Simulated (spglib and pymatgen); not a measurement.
**EuHfF$_{7}$: one structure**

```
CELL_PARAMETERS angstrom
      6.13085     0.00000     0.00000
      0.00000     5.71594     0.00000
     -1.75121     0.00000     8.07484
ATOMIC_POSITIONS crystal
  Eu 0.34260 0.80040 0.31220
  Eu 0.65740 0.30040 0.68780
  Hf 0.18920 0.79000 0.77530
  Hf 0.81080 0.29000 0.22470
  F  0.55030 0.62100 0.53020
  F  0.44970 0.12100 0.46980
  F  0.06040 0.06680 0.22950
  F  0.93960 0.56680 0.77050
  F  0.03990 0.54190 0.23810
  F  0.96010 0.04190 0.76190
  F  0.55370 0.50580 0.21550
  F  0.44630 0.00580 0.78450
  F  0.24290 0.80200 0.02040
  F  0.75710 0.30200 0.97960
  F  0.13680 0.78940 0.52900
  F  0.86320 0.28940 0.47100
  F  0.61720 0.00630 0.21150
  F  0.38280 0.50630 0.78850
```

Task: Give the reciprocal lattice vectors (with 2π) and the volume of the Brillouin zone.

Result: rows in 1/Å:
```
1.0248  0.0000  0.2223
0.0000  1.0992  0.0000
0.0000  0.0000  0.7781
```

Zone volume 0.8766 Å⁻³.

Task: How many irreducible k-points remain of a Γ-centred 6×6×4 mesh, with time reversal?

Result: 56 of 144.

The structure is the DFT-relaxed one (GGA, GGA+U or r2SCAN) of Materials Project entry mp-1212722. Analysis: spglib and pymatgen, 0.01 Å.
